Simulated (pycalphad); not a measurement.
All values are pycalphad results on the COST 507 light-alloy database (1999) (1 atm), not direct measurements. The database dates from 1999; later assessments differ in places, in temperatures and in the compounds included. Phase fractions are per mole of atoms. Kinetics are ignored, which matters at the lower temperatures.

Q: Give the equilibrium state of Cu-39.54Mg (wt.%) at 400 K.

A: CUMG2, fraction 0.893, with 43.3 Mg wt.%; LAVES_C15, fraction 0.107, with 16.1 Mg wt.%.

Database names, with the compositions (at.%) that they take in these runs: CUMG2: Mg 67 Cu 33; LAVES_C15: Cu 64-67 Mg 33-36.
